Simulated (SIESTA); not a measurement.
Band structure of MnPt2 (P1, 3 atoms in the cell).

```xyz
3
Lattice="2.8584 0.0000 0.0000 -1.4292 2.4754 0.0000 0.0000 0.0000 6.5325" Properties=species:S:1:pos:R:3 pbc="T T T"
Mn     0.0239     0.0186    -0.0169
Pt    -0.0105     1.6616     4.4618
Pt     1.4158     0.7953     2.0876
```
Moments meant for the start (each program seeds them in its own way; μB, in the order of the atoms Mn Pt Pt): 4.0 1.0 1.0.

Method of the run: GGA PBEsol, numerical atomic orbitals DZP, PseudoDojo PBEsol standard norm-conserving potentials (rewritten from UPF to PSML) run with SIESTA.

Settings: XC.functional = GGA; XC.authors = PBEsol; potentials = PseudoDojo PBEsol standard; PAO.BasisSize = DZP; PAO.EnergyShift = 0.01 Ry; MeshCutoff = 400 Ry; kgrid.MonkhorstPack = 6 6 3; OccupationFunction = MP; OccupationMPOrder = 0; ElectronicTemperature = 3156.43 K; Spin = polarized; DM.InitSpin = [1 +4.00, 2 +1.00, 3 +1.00]; MaxSCFIterations = 150; SCF.Mixer.Method = Pulay.

The starting cell comes from a database of computed structures (which also holds hypothetical and non-ambient phases and stackings), without a prior relaxation at this level. Its atoms were displaced at random from the sites of space group no. 164. Spin-orbit coupling is off. With one magnetic atom in the cell only a parallel order is possible. Values carry the incompleteness of an atom-centred basis.

Levels in eV from the Fermi level, bands 24 to 29 of the first spin channel:
```
point     24     25     26     27     28     29
-----  -----  -----  -----  -----  -----  -----
Γ      -2.26  -1.67  -1.65  -1.10  -1.04  -0.94
M      -0.32  -0.32  -0.20   0.11   1.45   1.75
K      -1.53  -1.03  -0.96  -0.91   3.32   3.35
A      -1.91  -1.86  -1.76  -1.70  -0.22  -0.21
L      -1.05  -0.71  -0.43  -0.17  -0.10   1.98
H      -1.69  -0.84  -0.42  -0.38   3.86   3.91
```

Bands cross the Fermi level along this path, so the cell is metallic at this level.

Higher empty bands are left out: an atom-centred basis made for the valence describes them poorly.

The net moment of the cell came out as 4.49 μB.
